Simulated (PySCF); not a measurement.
Gas-phase reaction: 5 BHCl2 → 2 BH2 + HCl + 3 BCl3

Method: PySCF energies plus ideal-gas RRHO corrections (1 bar). S°(298 K) at PBE0/def2-TZVP differs from the NASA 1993 table for BH2 (+14 J/mol/K); whether the harmonic model or the table's entry is off was not settled. † marks an energy on the PBE0/def2-TZVP geometry and frequencies; other levels use their own. MP2 freezes the core. Open shells (unrestricted): BH2 (multiplicity 2); the rest are closed-shell singlets. MP2 isn't extrapolated to the basis-set limit; its ΔH°(298 K) is 582.8 kJ in def2-SVP and 582.5 kJ in def2-TZVPP. The harmonic model lacks anharmonicity and excited electronic states, which grow with temperature; levels with a mode under 35 cm⁻¹ are left out.

| level | ΔE electronic, kJ | ΔH°(298 K), kJ | ΔS°(298 K), J/K | ΔG°(2000 K), kJ |
|---|---|---|---|---|
| HF/def2-TZVP† | 521 | 493 | 103 | 259 |
| MP2/def2-SVP† | 612 | 583 | 103 | 350 |
| PBE/def2-SVP | 630 | 602 | 105 | 368 |
| PBE0/def2-QZVP† | 614 | 585 | 103 | 352 |
| ωB97M-V/def2-TZVP† | 633 | 604 | 103 | 371 |
ΔH° is lowest at HF/def2-TZVP† and highest at ωB97M-V/def2-TZVP†. No reference value is set beside these.
